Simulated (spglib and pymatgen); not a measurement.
## Nb2B2Os in P4/mnc

Space group P4/mnc (No. 128); a = 5.9295 Å, b = 5.9295 Å, c = 6.8976 Å, α = 90.00°, β = 90.00°, γ = 90.00°

| atom | site | symmetry | x | y | z |
|---|---|---|---|---|---|
| Nb | 8h | m.. | 0.3144 | 0.1643 | 0.0000 |
| B | 8g | ..2 | 0.1131 | 0.3869 | 0.2500 |
| Os | 4e | 4.. | 0.0000 | 0.0000 | 0.2790 |

Q: Decompose the zone-centre vibrations into irreducible representations and say which are IR or Raman active.

A: Point group 4/mmm, 20 atoms in the primitive cell, 60 modes. Γ = 4A1g + 5A2g + 4B1g + 3B2g + 7Eg + 3A1u + 4A2u + 3B1u + 2B2u + 9Eu. Acoustic: A2u + Eu. IR active: 3A2u + 8Eu. Raman active: 4A1g + 4B1g + 3B2g + 7Eg. Silent: 5A2g + 3A1u + 3B1u + 2B2u. (Labels as in phonopy's character tables, standard setting.)

Structure: Materials Project mp-1106338, relaxed with DFT. Worked out with spglib and pymatgen to 0.01 Å.
